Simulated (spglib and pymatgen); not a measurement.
## CoBi₃ in Pnma

Space group Pnma (No. 62); a = 9.181 Å, b = 4.147 Å, c = 11.289 Å, α = 90.00°, β = 90.00°, γ = 90.00°

```json
[
 {"atom": "Co", "site": "4c", "symmetry": ".m.", "x": "0.0879", "y": "0.2500", "z": "0.4783"},
 {"atom": "Bi", "site": "4c", "symmetry": ".m.", "x": "0.0900", "y": "0.7500", "z": "0.3230"},
 {"atom": "Bi", "site": "4c", "symmetry": ".m.", "x": "0.3043", "y": "0.2500", "z": "0.1052"},
 {"atom": "Bi", "site": "4c", "symmetry": ".m.", "x": "0.3782", "y": "0.2500", "z": "0.4122"}
]
```

**Question.** List all atoms of the conventional cell.

**Answer.** 16 atoms, in fractional coordinates:

| atom | x | y | z |
|---|---|---|---|
| Co | 0.0879 | 0.2500 | 0.4783 |
| Co | 0.4121 | 0.7500 | 0.9783 |
| Co | 0.5879 | 0.2500 | 0.0217 |
| Co | 0.9121 | 0.7500 | 0.5217 |
| Bi | 0.0900 | 0.7500 | 0.3230 |
| Bi | 0.4100 | 0.2500 | 0.8230 |
| Bi | 0.5900 | 0.7500 | 0.1770 |
| Bi | 0.9100 | 0.2500 | 0.6770 |
| Bi | 0.1957 | 0.7500 | 0.6052 |
| Bi | 0.3043 | 0.2500 | 0.1052 |
| Bi | 0.6957 | 0.7500 | 0.8948 |
| Bi | 0.8043 | 0.2500 | 0.3948 |
| Bi | 0.1218 | 0.7500 | 0.9122 |
| Bi | 0.3782 | 0.2500 | 0.4122 |
| Bi | 0.6218 | 0.7500 | 0.5878 |
| Bi | 0.8782 | 0.2500 | 0.0878 |

Coordinates from mp-1105522 of the Materials Project (computed, not measured). By spglib and pymatgen, symprec 0.01 Å.
